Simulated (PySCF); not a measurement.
Gas-phase reaction: 2 Al(CH3)3 + 2 C3H7 (n-propyl) → 2 AlH + 3 C4H10 (isobutane)

Energies from PySCF, thermal terms from the rigid-rotor harmonic-oscillator model, ideal gas at 1 bar. † marks an energy on the PBE0/def2-TZVP geometry and frequencies; other levels use their own. Open shells (unrestricted): C3H7 (n-propyl) (multiplicity 2); the rest are closed-shell singlets. B3LYP is the form with VWN-RPA correlation.

| level | ΔH°(298 K), kJ |
|---|---|
| B3LYP/def2-TZVP† | 44 |
| HF/def2-TZVP† | 86 |
| M06-2X/def2-TZVP† | 33 |
| PBE0/def2-SVP† | 19 |
| PBE0/def2-TZVP | ___ |
| LDA/def2-TZVP† | ___ |
| ωB97X-V/def2-TZVP† | ___ |

Q: Some entries are withheld; supply them.

A: 
- PBE0/def2-TZVP, ΔH°(298 K), kJ: 49
- LDA/def2-TZVP†, ΔH°(298 K), kJ: -9
- ωB97X-V/def2-TZVP†, ΔH°(298 K), kJ: 29
